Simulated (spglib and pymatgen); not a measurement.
RbTm(MoO4)2: monoclinic, a = 10.7706 Å, b = 10.4152 Å, c = 7.7139 Å, α = 90.00°, β = 130.98°, γ = 90.00°.

Give the spacings of the planes (0 3 -2) and (011) and the angle between them.

d(0 3 -2) = 2.231 Å, d(011) = 5.083 Å, angle between normals 110.8°; both lie in the zone [100].

Compute d for (-1 2 0) and (023) and their interplanar angle.

d(-1 2 0) = 4.385 Å, d(023) = 1.819 Å, angle between normals 92.1°; both lie in the zone [6 3 -2].

Compute d for (1 1 -2) and (3 -1 3) and their interplanar angle.

d(1 1 -2) = 3.392 Å, d(3 -1 3) = 1.231 Å, angle between normals 139.6°; both lie in the zone [1 -9 -4].

Coordinates from mp-1209114 of the Materials Project (computed, not measured). (spglib and pymatgen; tolerance 0.01 Å.)
